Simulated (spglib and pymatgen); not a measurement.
Consider the following.

```cif
data_Cl2O2Ti2
_chemical_formula_sum 'Ti2 Cl2 O2'
_space_group_name_H-M_alt 'P 1'
_space_group_IT_number 1
_cell_length_a 3.26893
_cell_length_b 3.97448
_cell_length_c 8.20957
_cell_angle_alpha 90.000
_cell_angle_beta 90.000
_cell_angle_gamma 90.000
loop_
_space_group_symop_operation_xyz
  'x, y, z'
loop_
_atom_site_label
_atom_site_type_symbol
_atom_site_fract_x
_atom_site_fract_y
_atom_site_fract_z
_atom_site_occupancy
Ti1 Ti 0.50000 0.00000 0.10287 1
Ti2 Ti 0.00000 0.50000 0.89713 1
Cl1 Cl 0.50000 0.50000 0.68107 1
Cl2 Cl 0.00000 0.00000 0.31893 1
O1 O 0.00000 0.00000 0.93775 1
O2 O 0.50000 0.50000 0.06225 1
```

Q: Determine the space group and list the independent atoms.

A: Orthorhombic, point group mmm, Pearson symbol oP6; the primitive cell holds 6 atoms. Sites, in one of the equivalent choices of origin:

Space group Pmmn, origin choice 1 (No. 59); a = 3.2689 Å, b = 3.9745 Å, c = 8.2096 Å, α = β = γ = 90.00°

| atom | site | symmetry | x | y | z |
|---|---|---|---|---|---|
| Ti | 2b | mm2 | 0.5000 | 0.0000 | 0.1029 |
| Cl | 2a | mm2 | 0.0000 | 0.0000 | 0.3189 |
| O | 2a | mm2 | 0.0000 | 0.0000 | 0.9378 |

Structure: Materials Project mp-22992, relaxed with DFT. Analysis: spglib and pymatgen, 0.01 Å.
